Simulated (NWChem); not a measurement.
|  | SMILES | formula | geometry optimised at |
|---|---|---|---|
| A | C/C=C(\F)Cl | C3H4ClF | B3LYP/6-31G* (spherical d) |
| B | [SiH2](C)Cl | CH5ClSi | PBE-D3(BJ)/def2-SVP |
| C | C[O][Mg][SH] | CH4MgOS | PBE0/def2-SVP |
| D | COB([SiH3])Cl | CH6BClOSi | PBE-D3(BJ)/def2-SVP |

Rank by dipole moment, lowest first, as NWChem gives it at PBE/6-31+G*. Flexible species stand in one conformer each, which need not be the lowest.

C (1.38 D), A (1.86 D), B (2.20 D), D (2.69 D)
